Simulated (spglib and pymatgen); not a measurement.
# LuB$_{2}$C: one structure

Space group Pbam (No. 55); a = 6.655 Å, b = 6.773 Å, c = 3.577 Å, α = 90.00°, β = 90.00°, γ = 90.00°

| atom | site | symmetry | x | y | z |
|---|---|---|---|---|---|
| Lu | 4h | ..m | 0.3110 | 0.3064 | 0.5000 |
| B | 4g | ..m | 0.0966 | 0.0927 | 0.0000 |
| B | 4g | ..m | 0.3469 | 0.0324 | 0.0000 |
| C | 4g | ..m | 0.0412 | 0.3216 | 0.0000 |

Problem. List the spots of the zero-order Laue zone for the beam along [010].

Solution. one of each Friedel pair, out to 0.94 1/Å (kinematic intensities, thin crystal, no double diffraction; above 0.5 % of the strongest):

```tsv
hkl	g (1/Å)	d (Å)	I (%)
001	0.280	3.577	12
200	0.301	3.328	29
201	0.410	2.436	56
2 0 -1	0.410	2.436	56
002	0.559	1.788	100
400	0.601	1.664	0.5
202	0.635	1.575	10
2 0 -2	0.635	1.575	10
401	0.663	1.509	1.0
4 0 -1	0.663	1.509	1.0
003	0.839	1.192	6.3
203	0.891	1.122	13
2 0 -3	0.891	1.122	13
600	0.902	1.109	7.4
601	0.944	1.059	6.6
6 0 -1	0.944	1.059	6.6
```

Structure: Materials Project mp-1105800, relaxed with DFT. Analysis: spglib and pymatgen, 0.01 Å.
